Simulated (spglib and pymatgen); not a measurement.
Simulated powder pattern, Cu Kα1, λ = 1.54056 Å (kinematic, ideal powder, no thermal factors, no anomalous dispersion; the 14 strongest lines at most, above 1 %, up to 2θ = 90°):

```json
[
 {"2θ (°)": "13.11", "I/Imax (%)": "60"},
 {"2θ (°)": "18.08", "I/Imax (%)": "30"},
 {"2θ (°)": "23.92", "I/Imax (%)": "35"},
 {"2θ (°)": "24.13", "I/Imax (%)": "83"},
 {"2θ (°)": "24.16", "I/Imax (%)": "50"},
 {"2θ (°)": "24.66", "I/Imax (%)": "100"},
 {"2θ (°)": "25.83", "I/Imax (%)": "38"},
 {"2θ (°)": "27.09", "I/Imax (%)": "33"},
 {"2θ (°)": "29.51", "I/Imax (%)": "61"},
 {"2θ (°)": "30.11", "I/Imax (%)": "36"},
 {"2θ (°)": "32.66", "I/Imax (%)": "39"},
 {"2θ (°)": "34.56", "I/Imax (%)": "32"},
 {"2θ (°)": "36.77", "I/Imax (%)": "34"},
 {"2θ (°)": "41.18", "I/Imax (%)": "27"}
]
```

Task: Which structure gives this pattern?
(A) Sm2CoTe2(SO7)2, P-1 (No. 2), a = 5.3717 Å, b = 8.0247 Å, c = 8.2977 Å, α = 64.34°, β = 72.91°, γ = 86.20°
(B) Tb2CoTe2(SO7)2, P-1 (No. 2), a = 5.2513 Å, b = 7.8064 Å, c = 8.0634 Å, α = 64.08°, β = 72.81°, γ = 85.71°
(C) Er2CoTe2(SO7)2, P-1 (No. 2), a = 5.2730 Å, b = 7.8734 Å, c = 8.1542 Å, α = 64.15°, β = 73.15°, γ = 85.55°
(D) Lu2CoTe2(SO7)2, P-1 (No. 2), a = 5.4270 Å, b = 8.0756 Å, c = 8.1144 Å, α = 112.83°, β = 107.38°, γ = 96.64°

Result: A, Sm2CoTe2(SO7)2, P-1 (No. 2), a = 5.3717 Å, b = 8.0247 Å, c = 8.2977 Å, α = 64.34°, β = 72.91°, γ = 86.20°

Other candidates: Lu2CoTe2(SO7)2, DFT-relaxed, Materials Project mp-1190475; Er2CoTe2(SO7)2, DFT-relaxed, Materials Project mp-1190196; Tb2CoTe2(SO7)2, DFT-relaxed, Materials Project mp-1190385.

The structure is the DFT-relaxed one (GGA, GGA+U or r2SCAN) of Materials Project entry mp-1190452. Analysis: spglib and pymatgen, 0.01 Å.
